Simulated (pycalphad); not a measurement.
An equivalent pycalphad script:

```python
from pycalphad import Database, equilibrium, calculate, variables as v
import numpy as np
db = Database('COST507.tdb')
comps = ['ZR', 'AL', 'VA']
phases = ['AL2ZR', 'AL2ZR3', 'AL3ZR', 'AL3ZR2', 'AL3ZR5', 'AL4ZR5', 'ALZR', 'ALZR2', 'ALZR3', 'BCC_A2', 'FCC_A1', 'HCP_A3', 'LIQUID', 'OMEGA']
eq = equilibrium(db, comps, phases, {v.X('AL'): 0.021, v.T: np.arange(2300, 499, -75), v.P: 101325, v.N: 1}, output=['HM', 'SM'])
```

Source of the numbers: pycalphad with the COST 507 light-alloy database (1999); pressure 1 atm. The database dates from 1999; later assessments differ in places, in temperatures and in the compounds included. Phase fractions are per mole of atoms. Diffusion is slow at the low end, where real alloys seldom reach equilibrium.

Results at three of the temperatures:

```
T = 2225.00 K, P = 101325 Pa, N = 1 mol of atoms
G = -168557 J/mol, H = 83085 J/mol, S = 113.10 J/(mol K)  (SER reference)
chemical potentials (J/mol): Zr -166669, Al -256568
phase             fraction      x(Zr)      x(Al)
LIQUID              1.0000     0.9790     0.0210
```

```
T = 1175.00 K, P = 101325 Pa, N = 1 mol of atoms
G = -68877 J/mol, H = 28644 J/mol, S = 83.00 J/(mol K)  (SER reference)
chemical potentials (J/mol): Zr -67221, Al -146081
phase             fraction      x(Zr)      x(Al)
BCC_A2              1.0000     0.9790     0.0210
```

```
T = 725.00 K, P = 101325 Pa, N = 1 mol of atoms
G = -36270 J/mol, H = 10155 J/mol, S = 64.04 J/(mol K)  (SER reference)
chemical potentials (J/mol): Zr -34483, Al -119587
phase             fraction      x(Zr)      x(Al)
HCP_A3              1.0000     0.9790     0.0210
```

Changes of the phase set, refined by bisection:

```csv
T (°C),phases above,phases below
1828.4,liquid,bcc + liquid
1767.3,bcc + liquid,bcc
880.5,bcc,bcc + hcp
877.3,bcc + hcp,hcp
374.0,hcp,ALZR3 + hcp
```

Database names, with the compositions (at.%) that they take in these runs: ALZR3: Zr 75 Al 25. BCC_A2 is bcc; HCP_A3 is hcp.
